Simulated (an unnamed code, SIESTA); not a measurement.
A SIESTA input for a self-consistent single point of TiO (P1, 2 atoms in the cell) (DFT, GGA PBEsol, numerical atomic orbitals DZP, PseudoDojo PBEsol standard norm-conserving potentials (rewritten from UPF to PSML)):

```
# files in the folder: Ti.psml O.psml (PseudoDojo PBEsol standard)
SystemName  TiO
SystemLabel TiO

NumberOfAtoms                2
NumberOfSpecies              2
%block ChemicalSpeciesLabel
  1 22 Ti
  2 8 O
%endblock ChemicalSpeciesLabel
LatticeConstant              1.0 Ang
%block LatticeVectors
     2.753957000    0.000000000    0.000000000
    -1.376978000    2.384997000    0.000000000
     0.000000000    0.000000000    2.767373000
%endblock LatticeVectors
AtomicCoordinatesFormat      Ang
%block AtomicCoordinatesAndAtomicSpecies
     1.386802036    0.815301684   -0.020652905  1
    -0.009821992   -0.020303479    1.404339405  2
%endblock AtomicCoordinatesAndAtomicSpecies

XC.functional                GGA
XC.authors                   PBEsol
PAO.BasisSize                DZP
PAO.EnergyShift              0.01 Ry
MeshCutoff                   400 Ry
%block kgrid.MonkhorstPack
   11   0   0  0.0
    0  11   0  0.0
    0   0  10  0.0
%endblock kgrid.MonkhorstPack
OccupationFunction           FD
ElectronicTemperature        100.0 meV

MaxSCFIterations             150
SCF.Mixer.Method             Broyden
SCF.Mixer.Weight             0.1
SCF.Mixer.History            6
SCF.DM.Tolerance             1.0E-04
Diag.ParallelOverK           true
WriteForces                  true
Charge.Mulliken              end
```

**Question.** Write the same calculation as an input for the unnamed code.

**Answer.** This is the input that was run; spellings and numerical settings could be chosen otherwise.

Input for the unnamed code:
```yaml
crystal:
  lattice:
    - [2.75395700, 0.00000000, 0.00000000]
    - [-1.37697800, 2.38499700, 0.00000000]
    - [0.00000000, 0.00000000, 2.76737300]
  atoms:
    - { symbol: Ti, position: [0.67449000, 0.34184600, -0.00746300] }
    - { symbol: O, position: [-0.00782300, -0.00851300, 0.50746300] }
kpoints:
  mp_grid: { grid: [11, 11, 10] }
hamiltonian:
  xc: pbesol
  pseudopotentials: { paw: { folder: ./paw }, kind: paw }
scf:
  occupations: { method: fermi_dirac, width: 0.1 }
output:
  forces: true
  eigenvalues: true
  stress: true
```

Basis settings and potentials, where a program has them, do not carry over. This input uses DFT, PBEsol, plane waves, PAW files made with PBE.

The starting cell comes from a database of computed structures (which also holds hypothetical and non-ambient phases and stackings), without a prior relaxation at this level. Its atoms were displaced at random from the sites of space group no. 187. For this run, on top of that: lattice scaled by 0.98.
